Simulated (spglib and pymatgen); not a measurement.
Simulated powder pattern, Co Kα, λ = 1.79026 Å (kinematic, ideal powder, no thermal factors, no anomalous dispersion; the 14 strongest lines at most, above 1 %, up to 2θ = 90°):

```tsv
2θ (°)	I/Imax (%)
42.99	100
50.07	27
73.51	38
89.13	34
```

Question: Pick the candidate that matches the pattern.
(A) BN, P6₃/mmc (No. 194), a = b = 2.5019 Å, c = 6.8546 Å, α = β = 90.00°, γ = 120.00°
(B) Mn3Ge, Pm-3m (No. 221), a = b = c = 3.6515 Å, α = β = γ = 90.00°
(C) Mn3N2, I4/mmm (No. 139), a = b = 2.8626 Å, c = 12.0507 Å, α = β = γ = 90.00°
(D) MnN, F-43m (No. 216), a = b = c = 4.2309 Å, α = β = γ = 90.00°

Answer: D, MnN, F-43m (No. 216), a = b = c = 4.2309 Å, α = β = γ = 90.00°

Other candidates: Mn3N2, DFT-relaxed, Materials Project mp-12857; BN, DFT-relaxed, Materials Project mp-629015; Mn3Ge, DFT-relaxed, Materials Project mp-20139.

Structure: Materials Project mp-1009130, relaxed with DFT. Analysis: spglib and pymatgen, 0.01 Å.
